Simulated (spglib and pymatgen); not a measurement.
Space group P-62m (No. 189); a = b = 5.9532 Å, c = 3.5054 Å, α = β = 90.00°, γ = 120.00°

| atom | site | symmetry | x | y | z |
|---|---|---|---|---|---|
| Cr | 3g | m2m | 0.5968 | 0.5968 | 0.5000 |
| Ni | 3f | m2m | 0.2555 | 0.2555 | 0.0000 |
| P | 2c | -6.. | 0.3333 | 0.6667 | 0.0000 |
| P | 1b | -62m | 0.0000 | 0.0000 | 0.5000 |

Q: What layers does a cut along (110) meet, and what is the surface unit cell?

A: Surface mesh 3.505 Å × 10.311 Å, angle 90.0°, area 36.14 Å². The stacking repeats (up to a lateral shift) every 2.977 Å. Layers (atoms within 0.1 Å grouped), per mesh:

```csv
layer,height (Å),atoms,gap to next (Å)
1,0.00,P3,0.58
2,0.58,Cr,0.62
3,1.20,Cr2,0.32
4,1.52,Ni,0.70
5,2.22,Ni2,0.76
```

Structure: Materials Project mp-1079966, relaxed with DFT. By spglib and pymatgen, symprec 0.01 Å.
